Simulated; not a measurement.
Unnamed-code run on Hf (P-3m1, 2 atoms in the cell): self-consistent single point.

Method: PBE (plane waves, PAW; the unnamed code).

```
Hf
1.0
    1.60298    -2.77643     0.00000
    1.60298     2.77643     0.00000
    0.00000     0.00000     5.07525
Hf
2
Direct
  0.33333   0.66667   0.25985
  0.66667   0.33333   0.75000
```

Reference input (self-consistent single point, DFT, PBE, plane waves, default PAW files): basis.ecutwfc = 420 eV; kpoints.mp_grid.grid = 12 12 7; hamiltonian.xc = pbe; hamiltonian.pseudopotentials = {kind: paw} (the program's default PAW files); scf.occupations.method = fermi_dirac; scf.occupations.width = 0.1 eV. This run's input differs from it in these lines:

Input for the unnamed code:
```diff
@@ -12,3 +12,3 @@
 kpoints:
-  mp_grid: { grid: [12, 12, 7] }
+  mp_grid: { grid: [23, 23, 13] }
 hamiltonian:
@@ -17,3 +17,3 @@
 scf:
-  occupations: { method: fermi_dirac, width: 0.1 }
+  occupations: { method: fermi_dirac, width: 0.02 }
 output:
```

Output (repeated stretches shortened):

```
SCF iter   1: F=—  HF=-31442.722005 eV  |F-HF|=—  |Δ(HF+E_count)|=         —  Δρ=3.26e-3  dr2=3.17e-3  ethr=1.77e-3  ⟨swp⟩=5.1  Hψ=71476  notcnv=0
all-band conjugate gradients solve this SCF's bands
preconditioner: auto → Kerker (q_TF=auto, 2.793 Å⁻¹)
SCF iter   2: F=—  HF=-31442.722214 eV  |F-HF|=—  |Δ(HF+E_count)|=   2.09e-4  Δρ=2.06e-3  dr2=1.40e-3  ethr=6.09e-6  ⟨swp⟩=2.1  Hψ=32792  notcnv=0  defer=536
SCF iter   3: F=—  HF=-31442.722329 eV  |F-HF|=—  |Δ(HF+E_count)|=   1.15e-4  Δρ=3.31e-4  dr2=4.82e-5  ethr=2.70e-6  ⟨swp⟩=2.9  Hψ=38469  notcnv=0  defer=536
SCF iter   4: F=—  HF=-31442.722315 eV  |F-HF|=—  |Δ(HF+E_count)|=   1.47e-5  Δρ=1.82e-4  dr2=9.79e-6  ethr=9.28e-8  ⟨swp⟩=2.0  Hψ=37407  notcnv=0  defer=536
SCF iter   5: F=—  HF=-31442.722311 eV  |F-HF|=—  |Δ(HF+E_count)|=   3.58e-6  Δρ=6.19e-5  dr2=1.16e-6  ethr=1.88e-8  ⟨swp⟩=2.0  Hψ=32205  notcnv=0  defer=536
SCF iter   6: F=-31442.722312 eV  HF=-31442.722312 eV  |F-HF|=1.76e-8  |Δ(HF+E_count)|=   3.44e-7  Δρ=1.56e-5  dr2=9.72e-8  ethr=1.92e-10  ⟨swp⟩=7.2  Hψ=115273  notcnv=0
SCF 1 converged in 6 iterations: F = -31442.722312 eV  dr2 = 9.72e-8
Free energy (F): -31442.722312 eV
Internal energy: -31442.720782 eV  (E = F + TS)
E sigma→0 (E₀):  -31442.721547 eV
Entropy (-TS):   -0.001529 eV (-0.765 meV/atom)
Fermi energy:    19.711967 eV
--- Forces (eV/Å), atoms counted from 1 ---
  atom   1  Hf    -0.00000000    -0.00000000    -0.15860215
  atom   2  Hf     0.00000000     0.00000000     0.15860215
--- Stress (GPa, compression-positive) ---
       -0.158746      -0.000000       0.000000
       -0.000000      -0.158746       0.000000
        0.000000       0.000000      -0.164320
  P = ⅓ Tr σ = -0.1606 GPa (-1.606 kbar)
  The stress holds the Pulay correction. Without it, at fixed plane waves, as pw.x and ABINIT print it: P = -0.2050 GPa
```

The run converged in 6 iterations. Against the reference run the free energy rises by 12.0 meV/atom, the pressure hardly changes (-0.08 to -0.16 GPa) and the largest force goes from 0.174 to 0.159 eV/Å.

The starting cell has typed, rounded lattice constants, without a prior relaxation at this level. Its lattice was rescaled by up to half a per cent. One atom was moved a little off its site on purpose. The unnamed code's pressure includes its estimate of the finite-basis (Pulay) stress.
